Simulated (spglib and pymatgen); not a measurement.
Simulated powder pattern, Cu Kα, λ = 1.54184 Å (kinematic, ideal powder, no thermal factors, no anomalous dispersion; the 14 strongest lines at most, above 1 %, up to 2θ = 90°):

```json
[
 {"2θ (°)": "24.18", "I/Imax (%)": "14"},
 {"2θ (°)": "31.84", "I/Imax (%)": "14"},
 {"2θ (°)": "33.51", "I/Imax (%)": "77"},
 {"2θ (°)": "33.83", "I/Imax (%)": "42"},
 {"2θ (°)": "34.38", "I/Imax (%)": "29"},
 {"2θ (°)": "38.41", "I/Imax (%)": "46"},
 {"2θ (°)": "41.55", "I/Imax (%)": "21"},
 {"2θ (°)": "41.95", "I/Imax (%)": "100"},
 {"2θ (°)": "44.77", "I/Imax (%)": "40"},
 {"2θ (°)": "45.27", "I/Imax (%)": "23"},
 {"2θ (°)": "45.66", "I/Imax (%)": "14"},
 {"2θ (°)": "47.63", "I/Imax (%)": "46"},
 {"2θ (°)": "67.43", "I/Imax (%)": "23"},
 {"2θ (°)": "72.68", "I/Imax (%)": "15"}
]
```

To which candidate does the pattern belong?
(A) Tb4Ni13C4, Cmmm (No. 65), a = 11.7520 Å, b = 12.0191 Å, c = 3.8817 Å, α = β = γ = 90.00°
(B) Ho6Ni2Sn, Immm (No. 71), a = 9.3290 Å, b = 9.5871 Å, c = 10.0364 Å, α = β = γ = 90.00°
(C) Ho4Ni13C4, Cmmm (No. 65), a = 11.6142 Å, b = 11.8732 Å, c = 3.8185 Å, α = β = γ = 90.00°

C, Ho4Ni13C4, Cmmm (No. 65), a = 11.6142 Å, b = 11.8732 Å, c = 3.8185 Å, α = β = γ = 90.00°

Other candidates: Tb4Ni13C4, DFT-relaxed, Materials Project mp-1191040; Ho6Ni2Sn, DFT-relaxed, Materials Project mp-1189081.

Coordinates from mp-863728 of the Materials Project (computed, not measured). By spglib and pymatgen, symprec 0.01 Å.
